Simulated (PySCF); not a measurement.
Gas-phase reaction: 3 GeH4 + 4 C3H6 (propylene) → 3 Ge(CH3)4

Energies from PySCF, thermal terms from the rigid-rotor harmonic-oscillator model, ideal gas at 1 bar. † marks an energy on the PBE0/def2-TZVP geometry and frequencies; other levels use their own. CCSD(T) freezes the core. All species are closed-shell singlets. B3LYP is the form with VWN-RPA correlation. Ge: all electrons, no relativistic terms. CCSD(T) isn't extrapolated to the basis-set limit.

```tsv
level	ΔH°(298 K), kJ
B3LYP/def2-TZVP†	-549
BLYP/def2-TZVP†	(withheld)
CCSD(T)/def2-SVP†	-546
M06-2X/def2-TZVP†	(withheld)
PBE/def2-SVP	(withheld)
PBE0/def2-TZVP	-665
LDA/def2-TZVP†	-727
ωB97M-V/def2-TZVP†	(withheld)
```

Q: What belongs in the gaps?

A: 
- BLYP/def2-TZVP†, ΔH°(298 K), kJ: -492
- M06-2X/def2-TZVP†, ΔH°(298 K), kJ: -723
- PBE/def2-SVP, ΔH°(298 K), kJ: -590
- ωB97M-V/def2-TZVP†, ΔH°(298 K), kJ: -669
